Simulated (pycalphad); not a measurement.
Effect of Al content in Sn-Al

CALPHAD calculation (pycalphad, COST 507 light-alloy database (1999)), 1 atm. The data set is of 1999 and partly superseded. Phase fractions are per mole of atoms.

Problem. One of these alloys has its liquidus at 234 °C, its solidus at 229 °C, and holds bct (Sn) 0.98, fcc 0.02 at 97 °C. Which?
A) Sn-4.16Al (at.%)
B) Sn-8.32Al (at.%)
C) Sn-2.08Al (at.%)

Solution. C, Sn-2.08Al (at.%). The others: Sn-4.16Al (at.%), liquidus 293, solidus 229; Sn-8.32Al (at.%), liquidus 363, solidus 229
